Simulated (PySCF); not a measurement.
Gas-phase reaction: 2 WF₆ + N₂ + 2 H ⇌ 2 WF₄NH + 2 F₂

Computed with PySCF and rigid-rotor harmonic-oscillator thermochemistry at 1 bar. † marks an energy on the PBE0/def2-TZVP geometry and frequencies. CCSD(T) freezes the core. Open shells (unrestricted): H (multiplicity 2); the rest are closed-shell singlets. W: scalar-relativistic def2 core potential, no spin-orbit coupling. WF₄NH: computed as isolated molecules; such fragments, hydroxides, amides, oligomers or adducts are transient or little studied in the gas. CCSD(T) isn't extrapolated to the basis-set limit. The harmonic model lacks anharmonicity and excited electronic states, which grow with temperature; levels with a mode under 35 cm⁻¹ are left out. Soft modes under 120 cm⁻¹ make the harmonic entropy rough for WF₄NH. Warning, large T1 diagnostic: WF₆ (CCSD(T)/def2-SVP†).

ΔH° and ΔS° at 298 K: BLYP/def2-TZVP† 767 kJ, -28 J/K; CCSD(T)/def2-SVP† 784 kJ, -28 J/K; PBE0/def2-SVP† 779 kJ, -28 J/K.

Problem. With the heat capacities included, give log10 K (1 bar) at 600, 800, 1600, 1800, 2500 K from BLYP/def2-TZVP†, CCSD(T)/def2-SVP†, PBE0/def2-SVP†.

Solution. 
```csv
T (K),BLYP/def2-TZVP†,CCSD(T)/def2-SVP†,PBE0/def2-SVP†
600,-68.5,-70.0,-69.6
800,-52.0,-53.1,-52.8
1600,-27.5,-28.1,-27.9
1800,-24.8,-25.3,-25.2
2500,-18.9,-19.2,-19.1
```
